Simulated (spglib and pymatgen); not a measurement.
This cell was written in a non-standard basis with a shifted origin.

```cif
data_Er6Ni12Si4
_chemical_formula_sum 'Er6 Ni12 Si4'
_space_group_name_H-M_alt 'P 1'
_space_group_IT_number 1
_cell_length_a 14.46881
_cell_length_b 7.55609
_cell_length_c 7.55609
_cell_angle_alpha 109.471
_cell_angle_beta 58.518
_cell_angle_gamma 150.504
loop_
_space_group_symop_operation_xyz
  'x, y, z'
loop_
_atom_site_label
_atom_site_type_symbol
_atom_site_fract_x
_atom_site_fract_y
_atom_site_fract_z
_atom_site_occupancy
Er1 Er 0.48400 0.90386 0.70330 1
Er2 Er 0.48400 0.47162 0.27106 1
Er3 Er 0.76788 0.47162 0.98718 1
Er4 Er 0.20012 0.61998 0.27106 1
Er5 Er 0.20012 0.90386 0.98718 1
Er6 Er 0.76788 0.75550 0.70330 1
Ni1 Ni 0.81524 0.85022 0.31842 1
Ni2 Ni 0.15276 0.19402 0.98718 1
Ni3 Ni 0.15276 0.85650 0.64966 1
Ni4 Ni 0.15276 0.52526 0.65594 1
Ni5 Ni 0.81524 0.51898 0.32470 1
Ni6 Ni 0.82152 0.19402 0.31842 1
Ni7 Ni 0.48400 0.85650 0.31842 1
Ni8 Ni 0.81524 0.18146 0.98718 1
Ni9 Ni 0.48400 0.51898 0.65594 1
Ni10 Ni 0.15276 0.18774 0.31842 1
Ni11 Ni 0.81524 0.18774 0.65594 1
Ni12 Ni 0.14648 0.18146 0.65594 1
Si1 Si 0.48400 0.68774 0.98718 1
Si2 Si 0.98400 0.18774 0.98718 1
Si3 Si 0.48400 0.18774 0.48718 1
Si4 Si 0.98400 0.68774 0.48718 1
```

Q: Find the space group, the conventional cell and the occupied Wyckoff positions.

A: Cubic, point group m-3m, Pearson symbol cI44; the primitive cell holds 22 atoms. Sites, in one of the equivalent choices of origin:

Space group Im-3m (No. 229); a = b = c = 8.7250 Å, α = β = γ = 90.00°

```json
[
 {"atom": "Er", "site": "12e", "symmetry": "4m.m", "x": "0.0000", "y": "0.0000", "z": "0.2839"},
 {"atom": "Si", "site": "8c", "symmetry": ".-3m", "x": "0.2500", "y": "0.2500", "z": "0.2500"},
 {"atom": "Ni", "site": "24h", "symmetry": "m.m2", "x": "0.0000", "y": "0.3312", "z": "0.3312"}
]
```

Structure: Materials Project mp-1192164, relaxed with DFT. (spglib and pymatgen; tolerance 0.01 Å.)
